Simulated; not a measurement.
Candidate structures and what became of them. [Al(Me)(OSiH3)2]+. Multiplicity 2 throughout.

Start A:

```xyz
15

Al     0.2282     0.3442     0.3307
C      1.0574     1.7133     1.5048
H      0.3243     2.2503     2.1044
H      1.6052     2.4400     0.9043
H      1.7814     1.2588     2.1822
O     -0.8973     0.8240    -0.8192
Si    -1.9736     1.2247    -1.9713
H     -3.2997     0.8925    -1.4453
H     -1.6550     0.4627    -3.1843
H     -1.8207     2.6659    -2.1890
O      0.6028    -1.2908     0.4473
Si     0.9419    -2.8783     0.5163
H     -0.2901    -3.5687     0.9042
H      1.9885    -3.0511     1.5258
H      1.4064    -3.2880    -0.8112
```
Charge +1, spin multiplicity 2.

The numbers are results of PBE0/def2-TZVP, unrestricted, not measurements.

|  | start | first stationary point | final structure | point group; torsions O6-Al1-C2-H3 (°) | ΔE (kcal/mol) |
|---|---|---|---|---|---|
| A | torsions set: O6-Al1-C2-H3 = 60 deg | very flat minimum | same bonds | C1; 73 | 0.0 |
| B | reference geometry (rough parent molecule geometry) | minimum | same bonds | C1; -158 | 0.0 |
| C | torsions set: O6-Al1-C2-H3 = 180 deg | minimum | same bonds | C1; -157 | 0.0 |
| D | torsions set: O6-Al1-C2-H3 = -60 deg | minimum | same bonds | C1; -41 | 0.0 |
| E | torsions set: O6-Al1-C2-H3 = 90 deg | not proven a minimum | same bonds | C1; 86 | 0.0 |
| F | torsions set: O6-Al1-C2-H3 = 120 deg | very flat minimum | same bonds | C1; 108 | 0.0 |
| G | flat 2D drawing taken as the geometry | very flat minimum | same bonds | C1; -97 | 0.0 |

ΔE is the electronic energy of the final structure above the lowest one found. Bonds are judged by distance (1.2 times the sum of covalent radii, 1.32 for bridging hydrogen, 1.5 where pieces are held stiffly; atoms across a flat four-ring of two O, N, S or halogen bridges, and doubly bridged s-block atoms, are not joined). A few starts can't show that the lowest structure is among them.
G: The run left the plane of its flat start without a push: numerical noise or an electronic solution of lower symmetry broke it.
